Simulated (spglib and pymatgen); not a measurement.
# ZrP2H2O6: a form to analyse

```yaml
crystal:
  lattice:
    - [5.51710, 0.00000, 0.00000]
    - [-2.75855, 4.77795, 0.00000]
    - [0.00000, 0.00000, 5.62377]
  atoms:
    - { symbol: Zr, position: [0.00000, 0.00000, 0.00000] }
    - { symbol: H, position: [0.66667, 0.33333, 0.45859] }
    - { symbol: H, position: [0.33333, 0.66667, 0.54141] }
    - { symbol: P, position: [0.66667, 0.33333, 0.70828] }
    - { symbol: P, position: [0.33333, 0.66667, 0.29172] }
    - { symbol: O, position: [0.35988, 0.16315, 0.78677] }
    - { symbol: O, position: [0.64012, 0.83685, 0.21323] }
    - { symbol: O, position: [0.83685, 0.19673, 0.78677] }
    - { symbol: O, position: [0.16315, 0.80327, 0.21323] }
    - { symbol: O, position: [0.80327, 0.64012, 0.78677] }
    - { symbol: O, position: [0.19673, 0.35988, 0.21323] }
```

Find the space group, the conventional cell and the occupied Wyckoff positions.

Trigonal, point group -3, Pearson symbol hP11; the primitive cell holds 11 atoms. Sites, in one of the equivalent choices of origin:

Space group P-3 (No. 147); a = b = 5.517 Å, c = 5.624 Å, α = β = 90.00°, γ = 120.00°

| atom | site | symmetry | x | y | z |
|---|---|---|---|---|---|
| Zr | 1a | -3.. | 0.0000 | 0.0000 | 0.0000 |
| H | 2d | 3.. | 0.6667 | 0.3333 | 0.4586 |
| P | 2d | 3.. | 0.3333 | 0.6667 | 0.2917 |
| O | 6g | 1 | 0.1967 | 0.3599 | 0.2132 |

Coordinates from mp-643013 of the Materials Project (computed, not measured). By spglib and pymatgen, symprec 0.01 Å.
